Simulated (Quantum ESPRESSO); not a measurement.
## K$_{2}$LiInCl$_{6}$ (changed cell): field gradients at the nuclei

```xyz
10
Lattice="0.0000 5.1664 5.0129 5.1664 0.0000 5.0129 5.1664 5.1664 0.0000" Properties=species:S:1:pos:R:3 pbc="T T T"
K      7.7496     7.7496     7.5194
K      2.5832     2.5832     2.5065
Li     5.1664     5.1664     5.0129
In     0.0000     0.0000     0.0000
Cl     2.5433     5.1664     5.0129
Cl     7.7895     5.1664     5.0129
Cl     5.1664     2.5433     5.0129
Cl     5.1664     7.7895     5.0129
Cl     5.1664     5.1664     2.5284
Cl     5.1664     5.1664     7.4974
```
The cell was made here from a computed Materials Project entry: strained by -2 % along the cube axis and by +1 % across it, atoms relaxed (PBE without dispersion, pw.x of a modified build of Quantum ESPRESSO, symmetry kept). The parent is K2LiInCl6 in Fm-3m; whether this form has been observed was not checked. Stability against distortions was not tested.

Convention: |Vzz| is the largest principal value, η_Q = (Vxx − Vyy)/Vzz, |C_Q| = |eQVzz/h|. Cores are frozen. Against all-electron runs on small test molecules, this scheme's |Vzz| missed by −17 % on In, −3 to −9 % on Cl. Spin–orbit coupling is left out, a limit on In.

Quadrupole moments taken as inputs (sizes, barn, from the tables of PySCF and pymatgen): ³⁹K 0.0585, ⁷Li 0.0401, ¹¹⁵In 0.77, ³⁵Cl 0.0817.

Problem. What do the calculations give at each independent site (field gradients by PBE PAW (JTH datasets; density from pw.x of Quantum ESPRESSO, gradients reconstructed from it by a script), 25 Ha, k-mesh 4×4×4 through Γ)?

Solution. 
```
site                    site symmetry  Vzz (10²¹ V/m²)   η_Q       ∣C_Q∣ (MHz)
----------------------  -------------  ---------------  ----  ----------------
K (atoms 1, 2)                   -4m2        under 0.2     –  under 0.27 (³⁹K)
Li (atom 3)                     4/mmm        under 0.2     –  under 0.19 (⁷Li)
In (atom 4)                     4/mmm            -0.35  0.00      6.48 (¹¹⁵In)
Cl1 (atoms 5, 6, 7, 8)            m2m            12.54  0.04       24.8 (³⁵Cl)
Cl2 (atoms 9, 10)                 4mm            12.84  0.00       25.4 (³⁵Cl)
```
